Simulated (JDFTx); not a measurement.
An input for JDFTx (a modified build) (ScCd(100), linear PCM (GLSSA13), water, 0.5 M NaF; bohr, hartree) and the course of its log:

```
lattice \
  6.6636656442 0.0000000000 0.0000000000 \
  0.0000000000 6.6636656442 0.0000000000 \
  0.0000000000 0.0000000000 36.8496594302
coords-type Lattice
ion Cd 0.0000000000 0.0000000000 0.0000000000 0
ion Sc 0.5000000000 0.5000000000 -0.0884386206 0
ion Sc 0.5000000000 0.5000000000 0.0884386206 0
ion-species pseudo/cd_pbe_v1.upf
ion-species pseudo/sc_pbe_v1.upf
elec-cutoff 20 100
elec-ex-corr gga-PBE
coulomb-interaction Slab 001
coulomb-truncation-embed 0 0 0
kpoint-folding 6 6 1
elec-smearing Fermi 0.01
elec-n-bands 26
electronic-scf nIterations 100 energyDiffThreshold 1e-08
fluid LinearPCM
pcm-variant GLSSA13
fluid-solvent H2O
fluid-cation Na+ 0.5
fluid-anion F- 0.5
fluid-minimize nIterations 400 knormThreshold 1e-12
wavefunction read vac.wfns
elec-initial-eigenvals vac.eigenvals
dump-name f0.$VAR
dump End State Ecomponents EigStats BandEigs Forces ElecDensity IonicPositions Fillings Kpoints Dtot FluidDebug BoundCharge FluidDensity
```

```
[one cycle in 5 is shown, and the last three; fluid-solver lines are left out]
	FillingsUpdate:  mu: -0.106810089  nElectrons: 34.000000
SCF: Cycle:  0   F: -140.900819543145701   dF: -1.865e-03   |Residual|: 6.836e-03   |deigs|: 3.167e-04
	FillingsUpdate:  mu: -0.068899513  nElectrons: 34.000000
SCF: Cycle:  5   F: -140.909207129825262   dF: -2.420e-03   |Residual|: 6.400e-03   |deigs|: 1.238e-02
	FillingsUpdate:  mu: -0.022662745  nElectrons: 34.000000
SCF: Cycle: 10   F: -140.803292329142607   dF: -1.859e-01   |Residual|: 4.964e-02   |deigs|: 1.668e-02
	FillingsUpdate:  mu: -0.061822158  nElectrons: 34.000000
SCF: Cycle: 15   F: -140.911402021659001   dF: +6.606e-04   |Residual|: 4.239e-03   |deigs|: 2.777e-03
	FillingsUpdate:  mu: -0.043099739  nElectrons: 34.000000
SCF: Cycle: 20   F: -140.912714952170376   dF: -2.381e-03   |Residual|: 1.167e-02   |deigs|: 2.618e-02
	FillingsUpdate:  mu: -0.055776007  nElectrons: 34.000000
SCF: Cycle: 25   F: -140.913949119564592   dF: -6.240e-04   |Residual|: 4.688e-03   |deigs|: 1.331e-03
	FillingsUpdate:  mu: -0.057918987  nElectrons: 34.000000
SCF: Cycle: 30   F: -140.914246328718804   dF: -3.115e-03   |Residual|: 5.638e-03   |deigs|: 1.167e-02
	FillingsUpdate:  mu: -0.054442734  nElectrons: 34.000000
SCF: Cycle: 35   F: -140.912911262154324   dF: -1.397e-03   |Residual|: 7.594e-03   |deigs|: 7.261e-03
	FillingsUpdate:  mu: -0.064203674  nElectrons: 34.000000
SCF: Cycle: 40   F: -140.913211226143432   dF: -1.771e-03   |Residual|: 6.991e-03   |deigs|: 1.567e-03
	FillingsUpdate:  mu: -0.052338884  nElectrons: 34.000000
SCF: Cycle: 45   F: -140.915764876719891   dF: +5.166e-04   |Residual|: 7.513e-03   |deigs|: 3.614e-03
	FillingsUpdate:  mu: -0.045268168  nElectrons: 34.000000
SCF: Cycle: 50   F: -140.914470877751540   dF: -7.675e-05   |Residual|: 6.579e-03   |deigs|: 9.358e-04
	FillingsUpdate:  mu: -0.046495861  nElectrons: 34.000000
SCF: Cycle: 55   F: -140.914856352544859   dF: +7.471e-05   |Residual|: 5.352e-03   |deigs|: 8.242e-04
	FillingsUpdate:  mu: -0.045457659  nElectrons: 34.000000
SCF: Cycle: 60   F: -140.915366585575271   dF: -1.753e-03   |Residual|: 5.101e-03   |deigs|: 2.412e-03
	FillingsUpdate:  mu: -0.046093083  nElectrons: 34.000000
SCF: Cycle: 65   F: -140.915402488610283   dF: -3.074e-03   |Residual|: 6.058e-03   |deigs|: 8.870e-03
	FillingsUpdate:  mu: -0.046924231  nElectrons: 34.000000
SCF: Cycle: 70   F: -140.915550650423938   dF: -2.329e-05   |Residual|: 7.882e-03   |deigs|: 2.884e-04
	FillingsUpdate:  mu: -0.037706911  nElectrons: 34.000000
SCF: Cycle: 75   F: -140.911618518742443   dF: +1.941e-03   |Residual|: 1.191e-02   |deigs|: 2.940e-03
	FillingsUpdate:  mu: -0.042446073  nElectrons: 34.000000
SCF: Cycle: 80   F: -140.913835831369795   dF: +6.846e-04   |Residual|: 7.176e-03   |deigs|: 2.011e-03
	FillingsUpdate:  mu: -0.045973882  nElectrons: 34.000000
SCF: Cycle: 85   F: -140.915377727145710   dF: +1.658e-04   |Residual|: 5.338e-03   |deigs|: 1.027e-03
	FillingsUpdate:  mu: -0.047157532  nElectrons: 34.000000
SCF: Cycle: 90   F: -140.915507294793230   dF: -1.126e-03   |Residual|: 4.404e-03   |deigs|: 6.376e-03
	FillingsUpdate:  mu: -0.048106506  nElectrons: 34.000000
SCF: Cycle: 95   F: -140.915443273579740   dF: -5.265e-04   |Residual|: 4.074e-03   |deigs|: 2.695e-03
	FillingsUpdate:  mu: -0.047109795  nElectrons: 34.000000
SCF: Cycle: 97   F: -140.915273115751774   dF: +1.426e-04   |Residual|: 3.934e-03   |deigs|: 9.203e-04
	FillingsUpdate:  mu: -0.045784428  nElectrons: 34.000000
SCF: Cycle: 98   F: -140.915082764113691   dF: +1.904e-04   |Residual|: 4.293e-03   |deigs|: 1.410e-03
	FillingsUpdate:  mu: -0.045448212  nElectrons: 34.000000
SCF: Cycle: 99   F: -140.915021675664264   dF: +6.109e-05   |Residual|: 4.465e-03   |deigs|: 3.585e-04
SCF: None of the convergence criteria satisfied after 100 iterations.
IonicMinimize: Iter:   0  F: -140.915021675664264  |grad|_K:  0.000e+00
IonicMinimize: Converged (|grad|_K<1.000000e-04).
```

This run gave no converged result. The electronic loop ended without meeting its threshold, so the last energy, levels and forces aren't results.
